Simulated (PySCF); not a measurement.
Gas-phase reaction: WO3 + 2 ClF = WO2Cl2 + O + F2

Method: PySCF energies plus ideal-gas RRHO corrections (1 bar). † marks an energy on the PBE0/def2-TZVP geometry and frequencies. MP2 and CCSD(T) freeze the core. Open shells (unrestricted): O (multiplicity 3, electronic degeneracy 9); the rest are closed-shell singlets. Spin-orbit splitting is ignored; it lowers the true energy and changes the entropy of O. B3LYP is the form with VWN-RPA correlation. W: scalar-relativistic def2 core potential, no spin-orbit coupling. MP2 isn't extrapolated to the basis-set limit; its ΔH°(298 K) is 0.1 kJ in def2-SVP and 46.0 kJ in def2-TZVPP. CCSD(T) isn't extrapolated to the basis-set limit; its ΔH°(298 K) is -36.0 kJ in def2-SVP and 8.8 kJ in def2-TZVPP. The harmonic model lacks anharmonicity and excited electronic states, which grow with temperature; levels with a mode under 35 cm⁻¹ are left out. Soft modes under 120 cm⁻¹ make the harmonic entropy rough for WO2Cl2. Warning, large T1 diagnostic: WO2Cl2, WO3 (CCSD(T)/def2-SVP†).

ΔH° and ΔS° at 298 K: B3LYP/def2-TZVP† 49 kJ, -16 J/K; CCSD(T)/def2-SVP† -36 kJ, -16 J/K; HF/def2-TZVP† -216 kJ, -16 J/K; M06-2X/def2-TZVP† 34 kJ, -16 J/K; MP2/def2-SVP† 0 kJ, -16 J/K; MP2/def2-TZVPP† 46 kJ, -16 J/K.

Question: With the heat capacities included, give log10 K (1 bar) at 800, 1400, 1800, 2000, 2500 K from B3LYP/def2-TZVP†, CCSD(T)/def2-SVP†, HF/def2-TZVP†, M06-2X/def2-TZVP†, MP2/def2-SVP†, MP2/def2-TZVPP†.

Answer: 
```
T (K)  B3LYP/def2-TZVP†  CCSD(T)/def2-SVP†  HF/def2-TZVP†  M06-2X/def2-TZVP†  MP2/def2-SVP†  MP2/def2-TZVPP†
-----  ----------------  -----------------  -------------  -----------------  -------------  ---------------
800                -3.8                1.7           13.5               -2.8           -0.6             -3.6
1400               -2.2                1.0            7.7               -1.6           -0.4             -2.1
1800               -1.7                0.8            6.0               -1.2           -0.3             -1.6
2000               -1.5                0.7            5.4               -1.1           -0.2             -1.4
2500               -1.2                0.6            4.4               -0.8           -0.1             -1.1
```
